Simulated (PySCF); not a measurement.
Computed shifts of a molecule C₄H₆ClF, PBE/pcSseg-1 (PySCF), GIAO, gas phase, atoms alike by connectivity averaged where their shifts nearly agree, in ppm (number of nuclei): ¹³C: 157.0 (1), 115.6 (1), 98.3 (1), 24.7 (1). ¹⁹F: -216.9 (1). ¹H: 6.16 (1), 5.81 (1), 5.20 (1), 1.74 (3). References: ¹³C against TMS (σ = 182.0 ppm); ³⁵Cl against HCl (σ = 936.5 ppm); ¹⁹F against CFCl3 (σ = 133.6 ppm); ¹H against TMS (σ = 31.49 ppm), references at their B3LYP-D3(BJ)/def2-TZVP geometries, non-relativistic (without spin–orbit terms, shifts of atoms bonded to Cl or Br come out too high). The structure is a stationary point at ωB97X-D3(BJ)/def2-SVP. The values are those of a single conformer.

Problem. Identify the compound among the candidates.
(A) C[C@H]1C[C@]1(F)Cl
(B) C=C(Cl)[C@H](C)F
(C) F[C@H](Cl)C1CC1
(D) F[C@@H]1CC[C@H]1Cl

Solution. B, C=C(Cl)[C@H](C)F
